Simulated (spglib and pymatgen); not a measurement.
# Eu₂(Ga₃Rh)₃: a form to analyse

```yaml
crystal:
  lattice:
    - [6.48806, -3.78923, 0.00000]
    - [6.48806, 3.78923, 0.00000]
    - [0.00000, 0.00000, 9.77833]
  atoms:
    - { symbol: Eu, position: [0.00157, 0.66979, 0.25000] }
    - { symbol: Eu, position: [0.99843, 0.33021, 0.75000] }
    - { symbol: Eu, position: [0.66979, 0.00157, 0.75000] }
    - { symbol: Eu, position: [0.33021, 0.99843, 0.25000] }
    - { symbol: Ga, position: [0.00642, 0.66496, 0.92846] }
    - { symbol: Ga, position: [0.99358, 0.33504, 0.07154] }
    - { symbol: Ga, position: [0.99358, 0.33504, 0.42846] }
    - { symbol: Ga, position: [0.00642, 0.66496, 0.57154] }
    - { symbol: Ga, position: [0.66496, 0.00642, 0.07154] }
    - { symbol: Ga, position: [0.33504, 0.99358, 0.92846] }
    - { symbol: Ga, position: [0.33504, 0.99358, 0.57154] }
    - { symbol: Ga, position: [0.66496, 0.00642, 0.42846] }
    - { symbol: Ga, position: [0.86890, 0.13110, 0.25000] }
    - { symbol: Ga, position: [0.13110, 0.86890, 0.75000] }
    - { symbol: Ga, position: [0.66262, 0.33738, 0.55871] }
    - { symbol: Ga, position: [0.33738, 0.66262, 0.44129] }
    - { symbol: Ga, position: [0.33738, 0.66262, 0.05871] }
    - { symbol: Ga, position: [0.66262, 0.33738, 0.94129] }
    - { symbol: Ga, position: [0.45650, 0.33586, 0.25000] }
    - { symbol: Ga, position: [0.54350, 0.66414, 0.75000] }
    - { symbol: Ga, position: [0.33586, 0.45650, 0.75000] }
    - { symbol: Ga, position: [0.66414, 0.54350, 0.25000] }
    - { symbol: Rh, position: [0.32896, 0.32896, 0.50000] }
    - { symbol: Rh, position: [0.67104, 0.67104, 0.50000] }
    - { symbol: Rh, position: [0.67104, 0.67104, 0.00000] }
    - { symbol: Rh, position: [0.32896, 0.32896, 0.00000] }
    - { symbol: Rh, position: [0.00000, 0.00000, 0.00000] }
    - { symbol: Rh, position: [0.00000, 0.00000, 0.50000] }
```

Q: Give it as an XYZ file.

A: 
```xyz
28
Lattice="6.4881 -3.7892 0.0000 6.4881 3.7892 0.0000 0.0000 0.0000 9.7783" Properties=species:S:1:pos:R:3 pbc="T T T"
Eu     4.3558     2.5320     2.4446
Eu     8.6203    -2.5320     7.3337
Eu     4.3558    -2.5320     7.3337
Eu     8.6203     2.5320     2.4446
Ga     4.3560     2.4954     9.0788
Ga     8.6202    -2.4954     0.6995
Ga     8.6202    -2.4954     4.1896
Ga     4.3560     2.4954     5.5887
Ga     4.3560    -2.4954     0.6995
Ga     8.6202     2.4954     9.0788
Ga     8.6202     2.4954     5.5887
Ga     4.3560    -2.4954     4.1896
Ga     6.4881    -2.7957     2.4446
Ga     6.4881     2.7957     7.3337
Ga     6.4881    -1.2324     5.4633
Ga     6.4881     1.2324     4.3151
Ga     6.4881     1.2324     0.5741
Ga     6.4881    -1.2324     9.2042
Ga     5.1409    -0.4571     2.4446
Ga     7.8352     0.4571     7.3337
Ga     5.1409     0.4571     7.3337
Ga     7.8352    -0.4571     2.4446
Rh     4.2686     0.0000     4.8892
Rh     8.7075     0.0000     4.8892
Rh     8.7075     0.0000     0.0000
Rh     4.2686     0.0000     0.0000
Rh     0.0000     0.0000     0.0000
Rh     0.0000     0.0000     4.8892
```

Coordinates from mp-645591 of the Materials Project (computed, not measured). By spglib and pymatgen, symprec 0.01 Å.
